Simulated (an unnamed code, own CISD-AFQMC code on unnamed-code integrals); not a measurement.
C2H4, SMILES `[CH]C` (excited singlet) (charge 0, multiplicity 1). This singlet is an excited state, 0.14 eV above the relaxed triplet at the level composite: frozen-core CCSD(T) with HF/cc-pVQZ and the correlation energy extrapolated as X^-3 from cc-pVTZ and cc-pVQZ, plus CCSDT(Q) minus CCSD(T) in cc-pVDZ // PBE0-D3(BJ)/def2-TZVP (unnamed code).

Z-matrix (Å, degrees):
```
C
H 1 1.0912
H 1 1.0971 2 113.39
C 1 1.4328 2 117.32 3 153.47
H 4 1.1090 1 106.33 2 -170.46
H 1 1.1386 2 105.00 3 -116.39
```
Charge 0, multiplicity 1.

Frozen-core energies in cc-pVDZ from the unnamed code at a geometry from PBE0-D3(BJ)/def2-TZVP; the HF reference has <S^2> = 0.00 (restricted, and unstable towards unrestricted orbitals) and the T1 diagnostic is 0.011.

| level | energy (Ha) |
|---|---|
| HF | -77.92942 |
| MP2 | -78.18807 |
| CCSD | -78.22498 |
| CCSD(T) | -78.23351 |

### Question
Estimate the energies of CCSDT, CCSDT(Q), phaseless AFQMC, CISD trial (own CISD-AFQMC code on the unnamed code integrals; ±0.25 mHa) and CCSDTQ, and give each level's difference from CCSDTQ.

### Answer

```csv
level,energy (Ha),difference from CCSDTQ (mHa)
MP2,-78.18807,46.82
CCSD,-78.22498,9.91
CCSD(T),-78.23351,1.39
CCSDT,-78.23443,0.46
CCSDT(Q),-78.23489,0.01
"phaseless AFQMC, CISD trial (own CISD-AFQMC code on the unnamed code integrals; ±0.25 mHa)",-78.23482,0.07
CCSDTQ,-78.23489,0.00
```
